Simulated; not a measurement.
Input and output of a self-consistent single point for CuAu3 (P1, 4 atoms in the cell) (unnamed code)

Level of theory: PBEsol, PAW files made with PBE (plane waves; the unnamed code).

Input as run:

Input for the unnamed code:
```yaml
crystal:
  lattice:
    - [4.01290000, 0.00000000, 0.00000000]
    - [0.00000000, 4.01290000, 0.00000000]
    - [0.00000000, 0.00000000, 4.01290000]
  atoms:
    - { symbol: Cu, position_ang: [0.12041108, 0.00789337, -0.00422157] }
    - { symbol: Au, position_ang: [1.90239952, 1.99835598, -0.07411425] }
    - { symbol: Au, position_ang: [-0.02051394, 2.04824435, 2.13093818] }
    - { symbol: Au, position_ang: [2.01060335, -0.04159371, 1.96029764] }
kpoints:
  mp_grid:
    grid: [5, 5, 5]
hamiltonian:
  xc: pbesol
  pseudopotentials:
    paw: { folder: ./paw }
    kind: paw
scf:
  occupations:
    method: gaussian
    width: 0.1
output:
  forces: true
  eigenvalues: true
  stress: true
```

Output (repeated stretches shortened):

```
WARN basis.ecutwfc = 420 eV, the default
Pseudopotentials: kind: paw
Pseudopotential: Cu, paw, valence charge 19
Pseudopotential: Au, paw, valence charge 19
Crystal: 4 atoms, lattice volume = 64.621 Å³
Basis set: ecut = 420 eV, 1237 PW (Γ), exchange–correlation on 54×54×54 points (8 copies of the dense FFT grid, shifted against one another)
Bands: 46, of which v1, the nominal top of the filled ones, is band 38 counted from 1 (37 counted from 0)
Symmetry: 1 space group operations
Space group: P1 (ITA 1), of the structure as read, at distance tolerance 4.0e-5 Å
k-points: 63 of 125 (time reversal used)
PAW frozen core: Cu, regenerated for the run's functional, and the local potential with it
PAW frozen core: Au, regenerated for the run's functional, and the local potential with it
Initial density: superposition of atomic densities (chi_scale 0.1, normalization cell, long waves kept (reshape's long-wave potential 0.00 eV rms))
Initial wavefunctions: pseudopotential atomic-orbital guess
Eigensolver: davidson
Functional: x = pbesol(κ = 0.804, μ = 0.12345679012345678), c = pbesol(β = 0.046)
SCF iter   1: F=—  HF=-45620.219015 eV  |F-HF|=—  |Δ(HF+E_count)|=         —  Δρ=1.61e-1  dr2=2.15e1  ethr=3.10e-3  ⟨swp⟩=5.6  Hψ=9306  notcnv=0  defer=35
all-band conjugate gradients solve this SCF's bands
preconditioner: auto → Kerker (q_TF=auto, 2.803 Å⁻¹)
SCF iter   2: F=—  HF=-45615.913535 eV  |F-HF|=—  |Δ(HF+E_count)|=    4.31e0  Δρ=6.24e-2  dr2=2.52e0  ethr=3.10e-3  ⟨swp⟩=3.0  Hψ=6423  notcnv=0  defer=175
SCF iter   3: F=—  HF=-45615.369297 eV  |F-HF|=—  |Δ(HF+E_count)|=   5.44e-1  Δρ=4.79e-2  dr2=1.92e0  ethr=3.10e-3  ⟨swp⟩=2.1  Hψ=6150  notcnv=0  defer=163
SCF iter   4: F=—  HF=-45615.024440 eV  |F-HF|=—  |Δ(HF+E_count)|=   3.45e-1  Δρ=3.17e-2  dr2=3.04e-1  ethr=2.53e-3  ⟨swp⟩=2.0  Hψ=3502  notcnv=0  defer=163
SCF iter   5: F=—  HF=-45615.091178 eV  |F-HF|=—  |Δ(HF+E_count)|=   6.67e-2  Δρ=1.05e-2  dr2=1.11e-1  ethr=4.01e-4  ⟨swp⟩=2.0  Hψ=6133  notcnv=0  defer=163
SCF iter   6: F=—  HF=-45615.064767 eV  |F-HF|=—  |Δ(HF+E_count)|=   2.64e-2  Δρ=1.98e-3  dr2=6.10e-3  ethr=1.46e-4  ⟨swp⟩=2.0  Hψ=3475  notcnv=0  defer=163
SCF iter   7: F=—  HF=-45615.064295 eV  |F-HF|=—  |Δ(HF+E_count)|=   4.73e-4  Δρ=3.54e-3  dr2=7.60e-3  ethr=8.03e-6  ⟨swp⟩=2.3  Hψ=4519  notcnv=0  defer=163
SCF iter   8: F=—  HF=-45615.063407 eV  |F-HF|=—  |Δ(HF+E_count)|=   8.88e-4  Δρ=1.52e-3  dr2=1.30e-3  ethr=8.03e-6  ⟨swp⟩=1.0  Hψ=2736  notcnv=0  defer=163
SCF iter   9: F=—  HF=-45615.063222 eV  |F-HF|=—  |Δ(HF+E_count)|=   1.85e-4  Δρ=4.44e-4  dr2=8.89e-5  ethr=1.71e-6  ⟨swp⟩=2.0  Hψ=3146  notcnv=0  defer=163
SCF iter  10: F=—  HF=-45615.063200 eV  |F-HF|=—  |Δ(HF+E_count)|=   2.13e-5  Δρ=3.83e-5  dr2=9.17e-7  ethr=1.17e-7  ⟨swp⟩=2.0  Hψ=3119  notcnv=0  defer=163
SCF iter  11: F=—  HF=-45615.063200 eV  |F-HF|=—  |Δ(HF+E_count)|=   1.40e-7  Δρ=1.50e-5  dr2=1.28e-7  ethr=1.21e-9  ⟨swp⟩=2.1  Hψ=3782  notcnv=0  defer=163
SCF iter  12: F=-45615.063200 eV  HF=-45615.063200 eV  |F-HF|=1.81e-9  |Δ(HF+E_count)|=   2.56e-8  Δρ=2.18e-6  dr2=3.25e-9  ethr=1.32e-10  ⟨swp⟩=10.4  Hψ=11023  notcnv=0
SCF 1 converged in 12 iterations: F = -45615.063200 eV  dr2 = 3.25e-9
SCF converged after 12 iterations
Free energy (F): -45615.063200 eV
Harris-Foulkes:  -45615.063200 eV  (|F-HF|=1.81e-9)
Internal energy: -45615.041222 eV  (E = F + TS)
E sigma→0 (E₀):  -45615.052211 eV
Entropy (-TS):   -0.021978 eV (-5.494 meV/atom)
Fermi energy:    18.995770 eV
--- Per-component energies (eV) ---
  E_band       = -1025.979321
  E_kinetic    = 1992.290457
  E_local      = -9999.315226  (includes V_loc(G=0)·N_el)
  E_nonlocal   = 1202.169560
  E_hartree    = 4295.083593
  E_xc         = -709.732116
  E_vxc        = -870.526341  (∫ρ·V_xc dr)
  E_paw        = -30553.281968  (= ΣΔE_a)
  E_vpaw       = -1940.767402  (= ΣTr[D̂ρ^β])
  E_aug_tail   = 0.005733  (compensation charges beyond the density's cutoff)
  E_ewald      = -11843.396038
  E_core_change = 1.134784  (= ΣΔE_core)
  E_smearing   = -0.021978  (= −TS)
  E_closure    = -0.000000  (closes the sum)
  Σ components = -45615.063200   (vs F -45615.063200, Δ=0.00e0)
--- Forces (eV/Å), atoms counted from 1 ---
  atom   1  Cu    -0.48206602     0.05918732     0.18879112
  atom   2  Au     0.80684495    -0.19633586     1.17431426
  atom   3  Au    -0.50308964    -0.40820402    -1.11285388
  atom   4  Au     0.17830106     0.54535265    -0.25025472
  max |Σ_I F_I| component: 9.65e-6 eV/Å
--- Stress (GPa, compression-positive) ---
       -0.425615      -0.017500       1.212018
       -0.017500      -2.317119      -0.436414
        1.212018      -0.436414      -2.145868
  P = ⅓ Tr σ = -1.6295 GPa (-16.295 kbar)
  The stress holds the Pulay correction. Without it, at fixed plane waves, as pw.x and ABINIT print it: P = -1.7042 GPa
--- Band table (eV; the first three rows and the last of 63) ---
  k-point 0: bands = ["-92.6315", "-86.7435", "-86.7073", "-86.6894", "-50.1815", "-50.1766", "-50.1755", "-38.1628", "-38.1202", "-38.1162", "-38.0098", "-38.0029", "-37.9874", "-37.9390", "-37.9312", "-37.9295", "9.2469", "11.7200", "12.4792", [...]
  k-point 1: bands = ["-92.6315", "-86.7430", "-86.7077", "-86.6894", "-50.1815", "-50.1766", "-50.1755", "-38.1533", "-38.1084", "-38.1038", "-38.0165", "-38.0097", "-37.9865", "-37.9544", "-37.9358", "-37.9326", "9.7009", "11.9773", "12.6073", [...]
  k-point 2: bands = ["-92.6315", "-86.7422", "-86.7084", "-86.6895", "-50.1815", "-50.1766", "-50.1755", "-38.1358", "-38.0834", "-38.0706", "-38.0347", "-38.0250", "-37.9941", "-37.9807", "-37.9427", "-37.9372", "10.8720", "12.3673", "12.7122", [...]
  k-point 62: bands = ["-92.6315", "-86.7419", "-86.7075", "-86.6907", "-50.1815", "-50.1767", "-50.1755", "-38.1644", "-38.0881", "-38.0590", "-38.0455", "-38.0218", "-37.9743", "-37.9589", "-37.9533", "-37.9408", "11.4320", "12.5931", "12.8421", [...]
```

The run converged in 12 iterations.

The starting cell comes from a database of computed structures (which also holds hypothetical and non-ambient phases and stackings), without a prior relaxation at this level. Its atoms were displaced at random from the sites of space group no. 221. Spin-orbit coupling is off. Spin polarisation is off. Forces in this geometry exceed 1 eV/Å. The unnamed code's pressure includes its estimate of the finite-basis (Pulay) stress.

Cost on one core of a shared machine: roughly 30 s.
